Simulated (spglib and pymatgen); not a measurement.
```cif
data_Cs2S4Yb2
_chemical_formula_sum 'Cs2 Yb2 S4'
_space_group_name_H-M_alt 'P63/mmc'
_space_group_IT_number 194
_space_group_name_Hall '-P 6c 2c'
_cell_length_a 4.24648
_cell_length_b 4.24648
_cell_length_c 15.71903
_cell_angle_alpha 90.000
_cell_angle_beta 90.000
_cell_angle_gamma 120.000
loop_
_atom_site_label
_atom_site_type_symbol
_atom_site_symmetry_multiplicity
_atom_site_Wyckoff_symbol
_atom_site_fract_x
_atom_site_fract_y
_atom_site_fract_z
_atom_site_occupancy
Cs1 Cs 2 d 0.66667 0.33333 0.25000 1
Yb1 Yb 2 a 0.00000 0.00000 0.00000 1
S1 S 4 f 0.33333 0.66667 0.09032 1
```

Problem. How many optical modes are there at Γ, of which symmetry, and which show in IR and Raman spectra?

Solution. Point group 6/mmm, 8 atoms in the primitive cell, 24 modes. Γ = A1g + 2B1g + E1g + 2E2g + 3A2u + 2B2u + 3E1u + 2E2u. Acoustic: A2u + E1u. IR active: 2A2u + 2E1u. Raman active: A1g + E1g + 2E2g. Silent: 2B1g + 2B2u + 2E2u. (Labels as in phonopy's character tables, standard setting.)

Structure: Materials Project mp-1080087, relaxed with DFT. Analysis: spglib and pymatgen, 0.01 Å.
